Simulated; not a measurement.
# The gap of CrPbO4 (Crocoite): a ladder of methods and an error budget, part 2 of 2

Aim: a best estimate of the quasiparticle gap of CrPbO4 (Crocoite), with each correction and its cost laid out.

Density functionals, hybrids, G0W0, plane waves, PAW. Known limits of the many-body steps: not at the basis limit; no spin polarisation; d states lean on the start; no spin-orbit coupling; coarse k mesh.

So far. Step 8 (G0W0, 4×2×2 mesh, 2961 empty bands, screening to 240 …): Against the run with 4×2×2 mesh, 1463 empty bands, screening to 150 eV, hard PAW files, the gap moves by +0.009 eV. Step 9 (G0W0@LDA, 4×4×4 mesh, 680 empty bands, screening to 90 …): Against the run with 4×2×2 mesh, 680 empty bands, screening to 90 eV, hard PAW files, the gap moves by −0.04 eV, while the start moved by −0.05 eV. A band edge is found at another k point on this mesh.

In doubt: masses and optical values from hybrid runs of this build are listed as unsure, which bears on the screening that GW takes from such a start; the elements are of a kind flagged for part-filled d or f shells, though by formal charges that shell is empty here, so the flag may not apply.

### 10. G0W0@HSE06, 4×2×2 mesh, 1463 empty bands, screening to 150 eV, hard PAW files

One-shot GW remembers its start. Another functional's orbitals and levels show by how much. Bands and cutoff differ from the step before, so it is read against an earlier run that matches them.

This step: G0W0 on HSE06, plane waves, PAW.

Input file input.yaml:

```yaml
crystal:
  lattice:
    - [6.79, 0.0, 0.0]
    - [0.0, 7.43, 0.0]
    - [-5.2586571924, 0.0, 6.9533725059]
  atoms:
    - { symbol: Cr, position: [0.6827455781, 0.1648256637, 0.7987421291] }
    - { symbol: Cr, position: [0.3172544219, 0.6648256637, 0.7012578709] }
    - { symbol: Cr, position: [0.3172544219, 0.8351743363, 0.2012578709] }
    - { symbol: Cr, position: [0.6827455781, 0.3351743363, 0.2987421291] }
    - { symbol: Pb, position: [0.1871410961, 0.1341125341, 0.7842370291] }
    - { symbol: Pb, position: [0.8128589039, 0.6341125341, 0.7157629709] }
    - { symbol: Pb, position: [0.8128589039, 0.8658874659, 0.2157629709] }
    - { symbol: Pb, position: [0.1871410961, 0.3658874659, 0.2842370291] }
    - { symbol: O, position: [0.6494316439, 0.0945511798, 0.9623487129] }
    - { symbol: O, position: [0.3505683561, 0.5945511798, 0.5376512871] }
    - { symbol: O, position: [0.3505683561, 0.9054488202, 0.0376512871] }
    - { symbol: O, position: [0.6494316439, 0.4054488202, 0.4623487129] }
    - { symbol: O, position: [0.8549356126, 0.3467126587, 0.8754310506] }
    - { symbol: O, position: [0.1450643874, 0.8467126587, 0.6245689494] }
    - { symbol: O, position: [0.1450643874, 0.6532873413, 0.1245689494] }
    - { symbol: O, position: [0.8549356126, 0.1532873413, 0.3754310506] }
    - { symbol: O, position: [0.1828208078, 0.5129152685, 0.7454805302] }
    - { symbol: O, position: [0.8171791922, 1.0129152685, 0.7545194698] }
    - { symbol: O, position: [0.8171791922, 0.4870847315, 0.2545194698] }
    - { symbol: O, position: [0.1828208078, -0.0129152685, 0.2454805302] }
    - { symbol: O, position: [0.4038137271, 0.2105375638, 0.6106746281] }
    - { symbol: O, position: [0.5961862729, 0.7105375638, 0.8893253719] }
    - { symbol: O, position: [0.5961862729, 0.7894624362, 0.3893253719] }
    - { symbol: O, position: [0.4038137271, 0.2894624362, 0.1106746281] }
kpoints:
  mp_grid: { grid: [4, 2, 2] }
hamiltonian:
  xc: hse06
  pseudopotentials: { kind: paw, source: dft }
scf:
  occupations: { method: fixed }
gw:
  n_empty_bands: 1463
  ecut_chi: 150.0
  qp_bands: [v4, c4]
  qp_kpoints: band_edges
  screening: { model: contour_deformation }
```

The run is started by

```console
$ dft run input.yaml --threads 16 --pin off --max-ram 82944MiB --backend cuda --events-out ev --progress --plain --runs-dir out --devices 1 --max-vram 78GiB
```

Run time: 9.9 min. Hardware: 1 × NVIDIA GB200 (shared by 2 runs) with 16 threads of Arm Neoverse V2, shared host; peak memory 16 GiB.

This step gave:

```yaml
bands_summed: 1583
rpa_eps_infinity_on_this_mesh_eigenvalues: 3.624, 3.837, 4.445
plane_waves_in_the_screening_matrix: 1459
g0w0_gap_on_the_mesh: 3.690 eV
k_of_the_valence_top: -0.5, 0, -0.5
k_of_the_conduction_bottom: -0.5, 0, 0
starting_gap_on_the_mesh: 2.831 eV
least_direct_g0w0_gap_on_the_computed_points: 3.748 eV
```

Against the run with 4×2×2 mesh, 1463 empty bands, screening to 150 eV, hard PAW files on LDA, the gap moves by +0.24 eV, while the start moved by +1.03 eV.

### 11. The ladder

Times are wall times on 1 × NVIDIA GB200 (shared by 2 runs) with 16 threads of Arm Neoverse V2, shared host, good to a factor of about two. G0W0 rows are gaps on the mesh, lowered by the amount that the mesh misses the start's edges, a rough step that assumes the same correction there.

| level | gap (eV) | least direct gap (eV) | time |
| --- | --- | --- | --- |
| LDA | 1.75 | 1.83 | 6.3 s |
| LDA+SOC | 1.68 | 1.76 | 4.7 s |
| HSE06 | 2.76 | 2.84 | 28 s |
| HSE06+SOC | 2.68 | 2.76 | 1.8 min |
| G0W0@LDA (680 empty bands, hard PAW) | 3.40 | - | 66 s |
| G0W0@LDA (1463 empty bands, hard PAW) | 3.39 | - | 2.6 min |
| G0W0@LDA (2961 empty bands, hard PAW) | 3.40 | - | 6.6 min |
| G0W0@LDA (680 empty bands, 4×4×4, hard PAW) | 3.42 | - | 7.8 min |
| G0W0@HSE06 (1463 empty bands, hard PAW) | 3.62 | - | 9.9 min |

### 12. Adding up the best estimate

| term | eV | running total (eV) |
| --- | --- | --- |
| G0W0 on the mesh, top rung | 3.459 | 3.459 |
| to the limit (rungs level) | +0.000 | 3.459 |
| band edges off the mesh (read on other files, so rough) | −0.055 | 3.404 |
| spin-orbit change, from LDA | −0.073 | 3.331 |

Changes that are not added in, each against a run with equal bands and cutoff:

```
     change     eV
start HSE06  +0.24
```

### 13. Outcome

```json
{
  "LDA gap": "1.75 eV, indirect",
  "HSE06": "2.76 eV",
  "G0W0, top rung on the mesh": "3.46 eV",
  "best estimate, G0W0@LDA with spin-orbit change": "3.33 eV",
  "GW settings of the top rung": "4×2×2 mesh, 2961 empty bands, screening to 240 eV, hard PAW files",
  "known limits": "one-shot GW, static lattice; no spin polarisation; d states lean on the start; coarse k mesh"
}
```

In words: The best estimate for G0W0@LDA is 3.33 eV, indirect by LDA+SOC, against 1.68 eV at the start (both with spin-orbit coupling). The rungs lie within 0.01 eV of each other (3.460, 3.450 and 3.459 eV), no line can be drawn, and the top one is taken as the limit, which leaves about that much open. The term for edges off the mesh assumes that the correction there equals that on the mesh, which is rough. Of the changes left open the largest, +0.24 eV, comes from starting at HSE06. Among the functionals HSE06 comes nearest: −0.65 eV from the estimate without its spin-orbit term (3.40 eV). All runs took 30 min, 92 % of it in G0W0. Against experiment, by the best estimate: the direct gap of 3.45 eV lies +1.15 eV from the measured 2.3 eV (direct, 2014). An exciton line or allowed optical edge lies below the quasiparticle gap by the binding energy; a forbidden edge can push the onset above it. The calculation has static nuclei and no excitons; a measured gap holds zero-point and thermal motion, which mostly lowers it. A miss this large is more than these effects usually give: tightly bound excitons can cover part of it, absorption edges can read low, one-shot GW can overshoot, and the runs shown don't tell these apart. Since the estimate itself misses experiment by 1.15 eV, nearness to it is no verdict on a functional. The 4×2×2 mesh is coarse for this cell (its supercell is 15 Å along the shortest edge). The RPA ε∞ on it, from the LDA start, is 4.57, 4.90 and 5.97; such meshes misread the long-range screening, most where the gap is narrow. The runs have no spin polarisation. For a closed low-spin shell that is the natural state; where a d or f shell is open it is a constraint, and the gap is then not the crystal's own. With d states at the gap, one-shot GW leans hard on its start.

[Paths, hosts, dates, memory and timing lines, banners, echoed tables and standing remarks are left out of the program output.]

[Logs are printed without paths, hosts, clocks, repeated set-up lines and the standing remarks that a program may print on its own settings, such as how far it seeks lower states.]

[Runs of the session that timed out or met a known fault of the program may be left out.]

[Cells called generated may have been cut or substituted from an entry of the Crystallography Open Database or the Materials Project.]

[Hosts, paths, dates, database ids (printed as entryN), source tags and the programs' standing remarks are cut or masked in the printed files.]
